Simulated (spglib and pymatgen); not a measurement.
Dy3Tl5 in Cmcm

```cif
data_Dy12Tl20
_chemical_formula_sum 'Dy12 Tl20'
_space_group_name_H-M_alt 'Cmcm'
_space_group_IT_number 63
_space_group_name_Hall '-C 2c 2'
_cell_length_a 10.31583
_cell_length_b 7.99170
_cell_length_c 10.57269
_cell_angle_alpha 90.000
_cell_angle_beta 90.000
_cell_angle_gamma 90.000
loop_
_atom_site_label
_atom_site_type_symbol
_atom_site_symmetry_multiplicity
_atom_site_Wyckoff_symbol
_atom_site_fract_x
_atom_site_fract_y
_atom_site_fract_z
_atom_site_occupancy
Dy1 Dy 4 c 0.00000 0.61621 0.25000 1
Dy2 Dy 8 e 0.20600 0.00000 0.00000 1
Tl1 Tl 4 c 0.00000 0.00042 0.75000 1
Tl2 Tl 8 f 0.00000 0.30117 0.04403 1
Tl3 Tl 8 g 0.22754 0.28585 0.25000 1
```

Question: Decompose the zone-centre vibrations into irreducible representations and say which are IR or Raman active.

Answer: Point group mmm, 16 atoms in the primitive cell, 48 modes. Γ = 7Ag + 7B1g + 4B2g + 6B3g + 3Au + 7B1u + 8B2u + 6B3u. Acoustic: B1u + B2u + B3u. IR active: 6B1u + 7B2u + 5B3u. Raman active: 7Ag + 7B1g + 4B2g + 6B3g. Silent: 3Au. (Labels as in phonopy's character tables, standard setting.)

Question: Which tensor components does the point group allow?

Answer: 
| Item | Value |
|---|---|
| Point group | mmm |
| Centre of inversion | yes |
| Chiral (Sohncke) group | no |
| Spontaneous polarisation | forbidden |
| Dielectric tensor | 3 independent; non-zero ε11, ε22, ε33 |
| Piezoelectric tensor | all zero |
| Elastic tensor | 9 independent; non-zero C11, C12, C13, C22, C23, C33, C44, C55, C66 |

(Cartesian frame: a along x, b in the xy plane; Voigt indices.)

Coordinates from mp-1189763 of the Materials Project (computed, not measured). Worked out with spglib and pymatgen to 0.01 Å.
